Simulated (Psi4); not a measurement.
C₄H₁₄AlN, triplet, at a GFN2-xTB geometry (such geometries of metal compounds can be far from the true shape) (a higher spin typed on purpose: for a closed-shell molecule this is an excited state); Psi4 with CCSD(T)/STO-3G.

Psi4 was given this input:
```
memory 2 GB

molecule mol {
0 3
Al    1.265225   -0.097680    1.350691
H     0.962691   -1.683637    1.248548
H     2.765998   -0.444134    0.621534
H     2.335810    1.114305    0.531482
C    -1.983199   -0.400321    0.867847
C    -1.165899   -0.699061   -0.377841
N     0.032661    0.132665   -0.482539
C     0.851029   -0.353100   -1.580086
C    -0.311103    1.527713   -0.698752
H    -1.301457   -0.367831    1.724639
H    -2.509036    0.548486    0.795599
H    -2.716320   -1.187008    1.024064
H    -0.822742   -1.734132   -0.321021
H    -1.784767   -0.587761   -1.282144
H     1.194612   -1.358632   -1.340033
H     1.723953    0.286861   -1.689805
H     0.297358   -0.374786   -2.525899
H    -0.926758    1.661264   -1.595918
H    -0.847407    1.912030    0.167110
H     0.606544    2.104780   -0.806377
}

set {
  basis sto-3g
  reference uhf
  freeze_core true
  mp2_type conv
  scf_type pk
  puream true
  d_convergence 1e-8
}

energy('ccsd(t)')
print_variables()
```

The log (banner, timings and long lists left out):

```
   => Loading Basis Set <=

    Name: STO-3G
    Role: ORBITAL
    Keyword: BASIS

         ---------------------------------------------------------
                                   SCF
               by Justin Turney, Rob Parrish, Andy Simmonett
                          and Daniel G. A. Smith
                              UHF Reference
         ---------------------------------------------------------

  ==> Geometry <==

    Molecular point group: c1
    Full point group: C1

    Geometry (in Angstrom), charge = 0, multiplicity = 3:

       Center              X                  Y                   Z               Mass
    ------------   -----------------  -----------------  -----------------  -----------------
         AL           1.243347010145    -0.097814593942     1.304660222372    26.981538530000
         H            0.940813010145    -1.683771593942     1.202517222372     1.007825032230
         H            2.744120010145    -0.444268593942     0.575503222372     1.007825032230
         H            2.313932010145     1.114170406058     0.485451222372     1.007825032230
         C           -2.005076989855    -0.400455593942     0.821816222372    12.000000000000
         C           -1.187776989855    -0.699195593942    -0.423871777628    12.000000000000
         N            0.010783010145     0.132530406058    -0.528569777628    14.003074004430
         C            0.829151010145    -0.353234593942    -1.626116777628    12.000000000000
         C           -0.332980989855     1.527578406058    -0.744782777628    12.000000000000
         H           -1.323334989855    -0.367965593942     1.678608222372     1.007825032230
         H           -2.530913989855     0.548351406058     0.749568222372     1.007825032230
         H           -2.738197989855    -1.187142593942     0.978033222372     1.007825032230
         H           -0.844619989855    -1.734266593942    -0.367051777628     1.007825032230
         H           -1.806644989855    -0.587895593942    -1.328174777628     1.007825032230
         H            1.172734010145    -1.358766593942    -1.386063777628     1.007825032230
         H            1.702075010145     0.286726406058    -1.735835777628     1.007825032230
         H            0.275480010145    -0.374920593942    -2.571929777628     1.007825032230
         H           -0.948635989855     1.661129406058    -1.641948777628     1.007825032230
[...]
  @UHF Final Energy:  -450.29700824153042
    Total Energy =                       -450.2970082415304205
[...]
     19  17  11   1        -0.0253399145
     19  17   4   1         0.0249668546
     19  17   6   1        -0.0216379480
     18  16   0   0        -0.0204325956

    SCF energy       (wfn)                    = -450.297008241530420
    Reference energy (file100)                = -450.297008241532808

    Opposite-spin MP2 correlation energy      =   -0.254339163735181
    Same-spin MP2 correlation energy          =   -0.031886736376615
    Singles MP2 correlation energy            =   -0.000000000000000
    MP2 correlation energy                    =   -0.286225900111796
      * MP2 total energy                      = -450.583234141644596

    Opposite-spin CCSD correlation energy     =   -0.356491761983741
    Same-spin CCSD correlation energy         =   -0.027546077237764
    Singles CCSD correlation energy           =   -0.000000000000000
    CCSD correlation energy                   =   -0.384037839221505
      * CCSD total energy                     = -450.681046080754300

            **************************
            *                        *
            *        CCTRIPLES       *
            *                        *
            **************************

    Wave function   =    CCSD_T
    Reference wfn   =      UHF

    Nuclear Rep. energy (wfn)                =  328.372143682962928
    SCF energy          (wfn)                = -450.297008241530420
    Reference energy    (file100)            = -450.297008241532808
    CCSD energy         (file100)            =   -0.384037839221505
    Total CCSD energy   (file100)            = -450.681046080754300

    Number of ijk index combinations:
    Spin Case AAA:                                1140
    Spin Case BBB:                                 816
    Spin Case AAB:                                3420
    Spin Case ABB:                                3060
    AAA (T) energy                             =   -0.000048541936742
    BBB (T) energy                             =   -0.000051728868252
    AAB (T) energy                             =   -0.001685020263736
    ABB (T) energy                             =   -0.001607836090161
    (T) energy                                   =   -0.003393127158891
      * CCSD(T) total energy                     = -450.684439207913215

  Variable Map:
  ----------------------------------------------------------------------------
[...]
  Array Variable Map:
  ----------------------------------------------------------------------------
[...]
[...]
```
